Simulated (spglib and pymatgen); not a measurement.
# Hf$_{5}$(In$_{2}$Rh)$_{2}$ in Pbam

Space group Pbam (No. 55); a = 7.5531 Å, b = 17.3647 Å, c = 3.3543 Å, α = 90.00°, β = 90.00°, γ = 90.00°

```tsv
atom	site	symmetry	x	y	z
Hf	4g	..m	0.2654	0.2229	0.0000
Hf	4g	..m	0.1412	0.4191	0.0000
Hf	2a	..2/m	0.0000	0.0000	0.0000
In	4h	..m	0.3034	0.0668	0.5000
In	4h	..m	0.4442	0.3511	0.5000
Rh	4h	..m	0.0549	0.3068	0.5000
```

**Question.** Do the factor-group analysis of the Γ-point phonons.

**Answer.** Point group mmm, 22 atoms in the primitive cell, 66 modes. Γ = 10Ag + 10B1g + 5B2g + 5B3g + 6Au + 6B1u + 12B2u + 12B3u. Acoustic: B1u + B2u + B3u. IR active: 5B1u + 11B2u + 11B3u. Raman active: 10Ag + 10B1g + 5B2g + 5B3g. Silent: 6Au. (Labels as in phonopy's character tables, standard setting.)

The structure is the DFT-relaxed one (GGA, GGA+U or r2SCAN) of Materials Project entry mp-510052. Worked out with spglib and pymatgen to 0.01 Å.
